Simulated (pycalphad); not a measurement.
Effect of Cu content in Zn-Cu

All values are pycalphad results on the COST 507 light-alloy database (1999) (1 atm), not direct measurements. The database dates from 1999; later assessments differ in places, in temperatures and in the compounds included. Amounts are mole fractions of atoms.

| alloy | liquidus (°C) | first solid | solidus (°C) | phases at 127 °C |
|---|---|---|---|---|
| Zn-0.1361Cu (wt.%) | 420 | HCP_ZN | 420 | HCP_ZN 1.00 |
| Zn-0.2722Cu (wt.%) | 420 | HCP_ZN | 420 | HCP_ZN 1.00 |
| Zn-0.5444Cu (wt.%) | 420 | HCP_ZN | 420 | HCP_ZN 0.98, HCP_A3 0.02 |
| Zn-0.8166Cu (wt.%) | 421 | HCP_ZN | 420 | HCP_ZN 0.96, HCP_A3 0.04 |
| Zn-1.089Cu (wt.%) | 421 | HCP_ZN | 421 | HCP_ZN 0.94, HCP_A3 0.06 |

HCP_A3 is hcp; HCP_ZN is hcp (Zn). In Cu-Zn the hcp model also describes the ε phase near CuZn₄.
